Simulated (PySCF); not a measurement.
Gas-phase reaction: 3 SiH3 + Si3O3 → (H2SiO)3 + 3 SiH

Computed with PySCF and rigid-rotor harmonic-oscillator thermochemistry at 1 bar. † marks an energy on the PBE0/def2-TZVP geometry and frequencies; other levels use their own. CCSD(T) freezes the core. 6-31G* has spherical d functions here. Open shells (unrestricted): SiH3 (multiplicity 2), SiH (multiplicity 2, electronic degeneracy 4); the rest are closed-shell singlets. Spin-orbit splitting is ignored; it lowers the true energy and changes the entropy of SiH. B3LYP is the form with VWN-RPA correlation. Si3O3, (H2SiO)3: computed as isolated molecules; such fragments, hydroxides, amides, oligomers or adducts are transient or little studied in the gas. CCSD(T) isn't extrapolated to the basis-set limit. The harmonic model lacks anharmonicity and excited electronic states, which grow with temperature; levels with a mode under 35 cm⁻¹ are left out. Soft modes under 120 cm⁻¹ make the harmonic entropy rough for Si3O3, (H2SiO)3.

| level | ΔE electronic, kJ | ΔH°(298 K), kJ | ΔS°(298 K), J/K | ΔG°(1800 K), kJ |
|---|---|---|---|---|
| B3LYP/6-31G* | 109 | 120 | -29 | 165 |
| CCSD(T)/def2-SVP† | 81 | 91 | -35 | 147 |
| HF/def2-TZVP† | 1 | 11 | -35 | 66 |
| PBE/def2-SVP | 159 | 169 | -29 | 214 |
| PBE0/def2-TZVP | 102 | 112 | -35 | 167 |
| r2SCAN/def2-TZVP† | 113 | 123 | -35 | 178 |
| ωB97X-V/def2-TZVP† | 77 | 87 | -35 | 142 |
ΔH° is lowest at HF/def2-TZVP† and highest at PBE/def2-SVP. No reference value is set beside these.
